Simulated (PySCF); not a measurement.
Computed IR spectrum (relative IR intensity) of a molecule CH6O2Si2. Geometry: PBE-D3(BJ)/def2-SVP. Other conformers were not sampled. Level of theory: PySCF with PBE-D3(BJ)/def2-SVP. Frequencies are harmonic and unscaled.

Lines under 2 % of the strongest are left out, and lines within 2 cm⁻¹ are merged.

ν (cm⁻¹): 384 (w), 407 (w), 445 (vw), 504 (vw), 579 (vw), 669 (m), 678 (m), 737 (vs), 740 (w), 831 (s), 881 (w), 903 (m), 1100 (vs), 1260 (w), 1771 (vs), 2152 (m), 2165 (w), 2170 (m), 2181 (s), 3540 (w) (against the strongest line: vs over 80 %, s over 45 %, m over 15 %, w over 4 %, vw less)

Q: Pick the molecule that these values belong to.
A. [SiH3]C1O[SiH2]O1
B. O=C([SiH3])[SiH2]O
C. O=C[SiH2]O[SiH3]
D. O=C(O)[SiH2][SiH3]

A: D, O=C(O)[SiH2][SiH3]
